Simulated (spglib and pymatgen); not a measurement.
NaNiO2 in C2/m

Space group C2/m (No. 12); a = 5.325 Å, b = 2.825 Å, c = 5.529 Å, α = 90.00°, β = 110.76°, γ = 90.00°

| atom | site | symmetry | x | y | z |
|---|---|---|---|---|---|
| Na | 2d | 2/m | 0.0000 | 0.5000 | 0.5000 |
| Ni | 2a | 2/m | 0.0000 | 0.0000 | 0.0000 |
| O | 4i | m | 0.2147 | 0.5000 | 0.1972 |

What layers does a cut along (001) meet, and what is the surface unit cell?

Surface mesh 2.825 Å × 3.014 Å, angle 117.9°, area 7.52 Å². The stacking repeats (up to a lateral shift) every 5.170 Å. Layers (atoms within 0.1 Å grouped), per mesh:

| layer | height (Å) | atoms | gap to next (Å) |
|---|---|---|---|
| 1 | 0.00 | O | 1.02 |
| 2 | 1.02 | Ni | 1.02 |
| 3 | 2.04 | O | 1.57 |
| 4 | 3.60 | Na | 1.57 |

The structure is the DFT-relaxed one (GGA, GGA+U or r2SCAN) of Materials Project entry mp-19149. Worked out with spglib and pymatgen to 0.01 Å.
